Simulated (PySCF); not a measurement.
Gas-phase reaction: 2 ethylsilane ⇌ SiH4 + CH3SiH + C3H8

Energies from PySCF (xtb for GFN2), thermal terms from the rigid-rotor harmonic-oscillator model, ideal gas at 1 bar. † marks an energy on the PBE0/def2-TZVP geometry and frequencies; other levels use their own. 6-31G* has spherical d functions here. All species are closed-shell singlets. B3LYP is the form with VWN-RPA correlation. CH3SiH: computed as isolated molecules; such fragments, hydroxides, amides, oligomers or adducts are transient or little studied in the gas.

```tsv
level	ΔH°(298 K), kJ
B3LYP/def2-TZVP†	188
GFN2-xTB	171
HF/6-31G*	?
PBE0/def2-QZVP†	210
r2SCAN/def2-TZVP†	?
```

Complete the blanks.


- HF/6-31G*, ΔH°(298 K), kJ: 181
- r2SCAN/def2-TZVP†, ΔH°(298 K), kJ: 221
